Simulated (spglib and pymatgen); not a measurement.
Simulated powder pattern, Cu Kα1, λ = 1.54056 Å (kinematic, ideal powder, no thermal factors, no anomalous dispersion; the 14 strongest lines at most, above 1 %, up to 2θ = 90°):

```json
[
 {"2θ (°)": "21.20", "I/Imax (%)": "13"},
 {"2θ (°)": "21.25", "I/Imax (%)": "26"},
 {"2θ (°)": "30.19", "I/Imax (%)": "100"},
 {"2θ (°)": "30.23", "I/Imax (%)": "52"},
 {"2θ (°)": "37.22", "I/Imax (%)": "17"},
 {"2θ (°)": "43.16", "I/Imax (%)": "36"},
 {"2θ (°)": "43.28", "I/Imax (%)": "69"},
 {"2θ (°)": "53.60", "I/Imax (%)": "19"},
 {"2θ (°)": "53.67", "I/Imax (%)": "37"},
 {"2θ (°)": "62.78", "I/Imax (%)": "38"},
 {"2θ (°)": "62.87", "I/Imax (%)": "18"},
 {"2θ (°)": "79.31", "I/Imax (%)": "17"},
 {"2θ (°)": "87.07", "I/Imax (%)": "8.7"},
 {"2θ (°)": "87.16", "I/Imax (%)": "9.2"}
]
```

### Question
Pick the candidate that matches the pattern.
A) KMnF3, P4/mbm (No. 127), a = b = 5.9081 Å, c = 8.3765 Å, α = β = γ = 90.00°
B) K2MnF6, P6₃mc (No. 186), a = b = 5.6615 Å, c = 9.2052 Å, α = β = 90.00°, γ = 120.00°
C) K2Mn3S4, P2/c (No. 13), a = 7.2714 Å, b = 5.9895 Å, c = 11.0541 Å, α = γ = 90.00°, β = 112.29°
D) K4MnO4, P-1 (No. 2), a = 6.2393 Å, b = 6.4185 Å, c = 9.3805 Å, α = 78.41°, β = 71.38°, γ = 67.22°

### Answer
A, KMnF3, P4/mbm (No. 127), a = b = 5.9081 Å, c = 8.3765 Å, α = β = γ = 90.00°

Other candidates: K4MnO4, DFT-relaxed, Materials Project mp-1211757; K2Mn3S4, DFT-relaxed, Materials Project mp-29861; K2MnF6, DFT-relaxed, Materials Project mp-560127.

The structure is the DFT-relaxed one (GGA, GGA+U or r2SCAN) of Materials Project entry mp-560382. (spglib and pymatgen; tolerance 0.01 Å.)
